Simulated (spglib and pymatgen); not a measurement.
Space group P2/c (No. 13); a = 5.3343 Å, b = 8.7513 Å, c = 9.6969 Å, α = 90.00°, β = 105.37°, γ = 90.00°

| atom | site | symmetry | x | y | z |
|---|---|---|---|---|---|
| Ca | 2e | 2 | 0.0000 | 0.0633 | 0.2500 |
| Ca | 2f | 2 | 0.5000 | 0.4420 | 0.2500 |
| Al | 4g | 1 | 0.1761 | 0.3463 | 0.4663 |
| Al | 2e | 2 | 0.0000 | 0.6528 | 0.2500 |
| Al | 2f | 2 | 0.5000 | 0.1608 | 0.7500 |
| Si | 4g | 1 | 0.3263 | 0.1521 | 0.0422 |
| O | 4g | 1 | 0.2374 | 0.1576 | 0.8642 |
| O | 4g | 1 | 0.3057 | 0.0127 | 0.6178 |
| O | 4g | 1 | 0.6178 | 0.2248 | 0.1042 |
| O | 4g | 1 | 0.2676 | 0.6771 | 0.1541 |
| O | 4g | 1 | 0.1959 | 0.5197 | 0.3831 |
| O | 4g | 1 | 0.1325 | 0.2631 | 0.1056 |

Problem. List all atoms of the conventional cell.

Solution. 40 atoms, in fractional coordinates:

```tsv
atom	x	y	z
Ca	0.0000	0.0633	0.2500
Ca	0.0000	0.9367	0.7500
Ca	0.5000	0.4420	0.2500
Ca	0.5000	0.5580	0.7500
Al	0.1761	0.3463	0.4663
Al	0.1761	0.6537	0.9663
Al	0.8239	0.3463	0.0337
Al	0.8239	0.6537	0.5337
Al	0.0000	0.3472	0.7500
Al	0.0000	0.6528	0.2500
Al	0.5000	0.1608	0.7500
Al	0.5000	0.8392	0.2500
Si	0.3263	0.1521	0.0422
Si	0.3263	0.8479	0.5422
Si	0.6737	0.1521	0.4578
Si	0.6737	0.8479	0.9578
O	0.2374	0.1576	0.8642
O	0.2374	0.8424	0.3642
O	0.7626	0.1576	0.6358
O	0.7626	0.8424	0.1358
O	0.3057	0.0127	0.6178
O	0.3057	0.9873	0.1178
O	0.6943	0.0127	0.8822
O	0.6943	0.9873	0.3822
O	0.3822	0.2248	0.3958
O	0.3822	0.7752	0.8958
O	0.6178	0.2248	0.1042
O	0.6178	0.7752	0.6042
O	0.2676	0.3229	0.6541
O	0.2676	0.6771	0.1541
O	0.7324	0.3229	0.8459
O	0.7324	0.6771	0.3459
O	0.1959	0.4803	0.8831
O	0.1959	0.5197	0.3831
O	0.8041	0.4803	0.6169
O	0.8041	0.5197	0.1169
O	0.1325	0.2631	0.1056
O	0.1325	0.7369	0.6056
O	0.8675	0.2631	0.3944
O	0.8675	0.7369	0.8944
```

Coordinates from mp-1019584 of the Materials Project (computed, not measured). (spglib and pymatgen; tolerance 0.01 Å.)
